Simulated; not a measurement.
DFT, r2SCAN, plane waves, the program's default PAW files: Li5NCl2, long cell, atoms displaced (from the phase in space group 166, mp-29151) (Li15N3Cl6), 24 atoms. Basis and mesh were picked for this test and aren't claimed converged.

```json
{
  "cell": "9.71, 9.71, 29.13 Å; 21.5, 21.5, 21.5°",
  "distance_to_the_nearest_atom": "1.90 to 2.52 Å",
  "task": "single point",
  "k mesh": "6×6×2",
  "hamiltonian.xc": "r2scan",
  "kind_of_files": "paw",
  "scf.occupations.method": "fermi_dirac",
  "scf.occupations.width": "0.05 eV",
  "scf.initial_density.chi_scale": "0.1",
  "output.forces": "true",
  "binding of workers (--pin)": "off",
  "k-point pools (--kpoint-pools)": "1",
  "memory maximum (--max-ram)": "8GiB",
  "accuracy": "medium (default)",
  "basis.precision": "auto (default)",
  "basis.xc_grid": "4 (default)",
  "scf.eigensolver.kind": "auto (default)",
  "scf.convergence.dr2_threshold": "3.22069e-07 (default)",
  "scf.lower_state_search": "light (default)",
  "k-points after symmetry": "40",
  "bands_at_the_start": "75",
  "electrons": "102",
  "plane waves at Γ": "8203",
  "cutoff (eV)": "500",
  "FFT grid": "27×72×72",
  "symmetry_operations": "1"
}
```

Settings of this run: scf.mixing.algorithm = anderson, scf.mixing.preconditioner = auto, scf.mixing.ndim = 1; 4 threads.

| iteration | dr2 (eV) | Hψ |
|---|---|---|
| 1 | 2.00e2 | 14141 |
| 2 | 5.31e1 | 5757 |
| 3 | 9.83e0 | 6971 |
| 4 | 4.03e0 | 4562 |
| 5 | 1.73e0 | 3761 |
| 6 | 7.54e-1 | 3788 |
| 7 | 3.29e-1 | 2793 |
| 8 | 1.43e-1 | 3766 |
| 9 | 6.27e-2 | 2715 |
| 10 | 2.76e-2 | 2520 |
| 11 | 1.20e-2 | 3504 |
| 12 | 5.29e-3 | 2284 |
| 13 | 2.34e-3 | 2280 |
| 14 | 1.03e-3 | 2280 |
| 15 | 4.57e-4 | 2308 |
| 16 | 2.02e-4 | 2280 |
| 17 | 8.93e-5 | 2747 |
| 18 | 3.97e-5 | 2370 |
| 19 | 1.76e-5 | 2298 |
| 20 | 7.83e-6 | 2298 |
| 21 | 3.48e-6 | 2298 |
| 22 | 1.55e-6 | 2280 |
| 23 | 6.89e-7 | 2280 |
| 24 | 3.06e-7 | 6890 |

It converged after 24 SCF iterations.

Q: The cycle is slow. Which setting should be changed?

A: This is not unique; one that fits is scf.mixing.ndim = not set (12 SCF iterations) or scf.mixing.ndim = 16 (12 SCF iterations) or scf.mixing.ndim = 4 (13 SCF iterations), all else kept. In that run the program took: scf.eigensolver.kind band_cg, --slots 4. The first change moves the result by: energy under 0.001 meV/atom, forces (largest component) 0.12 meV/Å. Counts are of single runs.

Keys are those of the program.
